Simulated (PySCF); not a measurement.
C₂H₃BF₂O, SMILES FB1OC[C@H]1F. Geometry: B3LYP-D3(BJ)/def2-SVP. The structure was generated by enumeration; whether it is a known compound was not checked.

**Question.** Give the equilibrium geometry at B3LYP-D3(BJ)/def2-SVP (PySCF confirms it by a frequency run) as a Z-matrix. (An estimate is asked for; the answer gives what the named calculation found.)

**Answer.** 
```
C
F 1 1.3785
H 1 1.1025 2 109.18
C 1 1.5440 3 113.66 2 130.12
H 4 1.1001 1 112.96 3 -132.95
H 4 1.1004 5 110.81 1 -133.58
O 4 1.4683 5 110.89 6 -122.90
B 7 1.3592 4 90.95 5 -112.27
F 8 1.3145 7 126.24 4 176.07
```
